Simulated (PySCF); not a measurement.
Gas-phase reaction: 2 SnH₂F₂ + H₂ → 2 SnH₃F + 2 F

Computed with PySCF and rigid-rotor harmonic-oscillator thermochemistry at 1 bar. † marks an energy on the PBE0/def2-TZVP geometry and frequencies; other levels use their own. MP2 freezes the core. Open shells (unrestricted): F (multiplicity 2); the rest are closed-shell singlets. Spin-orbit splitting is ignored; it lowers the true energy and changes the entropy of F. Sn: scalar-relativistic def2 core potential, no spin-orbit coupling. SnH₂F₂, SnH₃F: computed as isolated molecules; such fragments, hydroxides, amides, oligomers or adducts are transient or little studied in the gas. MP2 isn't extrapolated to the basis-set limit.

MP2/def2-TZVPP† gives ΔH°(298 K) = 829 kJ.

Problem. What do HF/def2-TZVP†, PBE/def2-TZVP†, PBE0/def2-TZVP give?

Solution. HF/def2-TZVP†: 519 kJ; PBE/def2-TZVP†: 824 kJ; PBE0/def2-TZVP: 765 kJ. For scale, ΔH°(298 K) is 829 kJ at this level, 786 kJ at ωB97M-V/def2-TZVP†, and runs from 519 to 933 kJ over the 18 levels computed.
